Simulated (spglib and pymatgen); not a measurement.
## Tm₂InPd₂ structure problem

This cell was written in a non-standard basis with a shifted origin.

```
Tm2InPd2
1.0
    0.00000     7.67889     0.00000
    0.00000    -7.67889    -3.57543
   -7.67889    -7.67889     3.57543
In Pd Tm
2 4 4
Direct
  0.66852   0.85624   0.50771
  0.16852   0.35624   0.00771
  0.05375   0.48465   0.13612
  0.29693   0.98465   0.63612
  0.28329   0.22783   0.87930
  0.04011   0.72783   0.37930
  0.15282   0.18434   0.33581
  0.34042   0.02814   0.17961
  0.18422   0.52814   0.67961
  0.99662   0.68434   0.83581
```

Problem. What is the symmetry of this crystal? Give space group, standard cell and sites.

Solution. Tetragonal, point group 4/mmm, Pearson symbol tP10; the primitive cell holds 10 atoms. Sites, in one of the equivalent choices of origin:

Space group P4/mbm (No. 127); a = b = 7.679 Å, c = 3.575 Å, α = β = γ = 90.00°

| atom | site | symmetry | x | y | z |
|---|---|---|---|---|---|
| Tm | 4h | m.2m | 0.1719 | 0.3281 | 0.5000 |
| In | 2a | 4/m.. | 0.0000 | 0.0000 | 0.0000 |
| Pd | 4g | m.2m | 0.3716 | 0.1284 | 0.0000 |

The structure is the DFT-relaxed one (GGA, GGA+U or r2SCAN) of Materials Project entry mp-21205. Worked out with spglib and pymatgen to 0.01 Å.
